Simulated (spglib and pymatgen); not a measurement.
**Li8Nd7Ge10 in Cmmm**

Space group Cmmm (No. 65); a = 6.883 Å, b = 33.441 Å, c = 4.427 Å, α = β = γ = 90.00°

```csv
atom,site,symmetry,x,y,z
Li,8q,..m,0.1901,0.0752,0.5000
Li,8p,..m,0.3125,0.1433,0.0000
Nd,4j,m2m,0.5000,0.3394,0.5000
Nd,4j,m2m,0.5000,0.2207,0.5000
Nd,4i,m2m,0.0000,0.4424,0.0000
Nd,2a,mmm,0.0000,0.0000,0.0000
Ge,8p,..m,0.1819,0.2155,0.0000
Ge,4j,m2m,0.5000,0.1267,0.5000
Ge,4i,m2m,0.0000,0.0938,0.0000
Ge,4h,2mm,0.1837,0.5000,0.5000
```

Do the factor-group analysis of the Γ-point phonons.

Point group mmm, 25 atoms in the primitive cell, 75 modes. Γ = 12Ag + 12B1g + 4B2g + 8B3g + 3Au + 10B1u + 13B2u + 13B3u. Acoustic: B1u + B2u + B3u. IR active: 9B1u + 12B2u + 12B3u. Raman active: 12Ag + 12B1g + 4B2g + 8B3g. Silent: 3Au. (Labels as in phonopy's character tables, standard setting.)

Coordinates from mp-1191394 of the Materials Project (computed, not measured). Worked out with spglib and pymatgen to 0.01 Å.
